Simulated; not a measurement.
What each level gives and costs: Ca₃AsCl₃ (Pm-3m, 7 atoms in the cell)

Cell: a = 5.6710 Å, b = 5.6710 Å, c = 5.6710 Å, α = 90.00°, β = 90.00°, γ = 90.00°.

Program: an electronic-structure code, default PAW files made with PBE; each row names its functional.

Base settings: basis.ecutwfc = 420 eV; kpoints.mp_grid.grid = 3 3 3; hamiltonian.xc = hse06; hamiltonian.pseudopotentials = {kind: paw} (the program's default PAW files); scf.occupations.method = fixed.

Differences are taken from HSE06, a reference of convenience: it is no measurement, and no ranking of the functionals follows.

Core times come from one kind of shared machine and are given to one figure; runs under 30 s give none.

The starting cell comes from a database of computed structures (which also holds hypothetical and non-ambient phases and stackings), without a prior relaxation at this level. Its lattice was rescaled by a random factor within 2.5 % of one. The program's pressure includes its estimate of the finite-basis (Pulay) stress.

| level | gap on the mesh less reference (eV) | pressure less reference (GPa) | core time / reference (rough) |
|---|---|---|---|
| PBEsol | -1.025 | -1.87 | – |
| PBE0 | 0.690 | -0.05 | 0.6 |
| HSE06 | 0.000 | 0.00 | 1 |

Keys are those of the program.
